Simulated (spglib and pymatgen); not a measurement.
```cif
data_Cu8Gd6Ge8
_chemical_formula_sum 'Gd6 Cu8 Ge8'
_space_group_name_H-M_alt 'Immm'
_space_group_IT_number 71
_space_group_name_Hall '-I 2 2'
_cell_length_a 4.22648
_cell_length_b 6.63793
_cell_length_c 13.97021
_cell_angle_alpha 90.000
_cell_angle_beta 90.000
_cell_angle_gamma 90.000
loop_
_atom_site_label
_atom_site_type_symbol
_atom_site_symmetry_multiplicity
_atom_site_Wyckoff_symbol
_atom_site_fract_x
_atom_site_fract_y
_atom_site_fract_z
_atom_site_occupancy
Gd1 Gd 4 i 0.00000 0.00000 0.13149 1
Gd2 Gd 2 d 0.00000 0.50000 0.00000 1
Cu1 Cu 8 l 0.00000 0.18788 0.33159 1
Ge1 Ge 4 h 0.50000 0.19044 0.00000 1
Ge2 Ge 4 j 0.00000 0.50000 0.21670 1
```

Which lines does a powder of this crystal give with Mo Kα radiation (λ = 0.71073 Å)?

Simulated powder pattern, Mo Kα, λ = 0.71073 Å (kinematic, ideal powder, no thermal factors, no anomalous dispersion; the 30 strongest lines at most, above 1 %, up to 2θ = 45°):

| 2θ (°) | d (Å) | I/Imax (%) | hkl |
|---|---|---|---|
| 10.70 | 3.812 | 6.8 | (013) |
| 12.29 | 3.319 | 11 | (020) |
| 12.85 | 3.175 | 9.6 | (112) |
| 15.86 | 2.575 | 26 | (015) |
| 15.92 | 2.566 | 88 | (121) |
| 16.38 | 2.495 | 100 | (114) |
| 17.56 | 2.328 | 18 | (006) |
| 17.96 | 2.277 | 12 | (123) |
| 19.36 | 2.113 | 39 | (200) |
| 20.48 | 1.999 | 30 | (033) |
| 21.47 | 1.907 | 12 | (125) |
| 23.64 | 1.735 | 8.6 | (035) |
| 24.00 | 1.709 | 7.8 | (134) |
| 24.73 | 1.659 | 7.2 | (040) |
| 25.13 | 1.634 | 15 | (215) |
| 25.90 | 1.585 | 14 | (127) |
| 26.25 | 1.565 | 11 | (206) |
| 26.59 | 1.545 | 5.5 | (028) |
| 26.77 | 1.535 | 8.6 | (141) |
| 28.23 | 1.457 | 7.1 | (109) |
| 28.33 | 1.452 | 23 | (233) |
| 30.74 | 1.341 | 7.9 | (235) |
| 31.60 | 1.305 | 6.8 | (240) |
| 31.63 | 1.304 | 6.2 | (138) |
| 31.71 | 1.301 | 6.8 | (1 1 10) |
| 31.95 | 1.291 | 12 | (321) |
| 32.19 | 1.282 | 14 | (314) |
| 33.10 | 1.247 | 7.3 | (228)+(0 1 11) |
| 34.73 | 1.191 | 17 | (154) |
| 44.87 | 0.931 | 6.8 | (354) |

The structure is the DFT-relaxed one (GGA, GGA+U or r2SCAN) of Materials Project entry mp-621619. (spglib and pymatgen; tolerance 0.01 Å.)
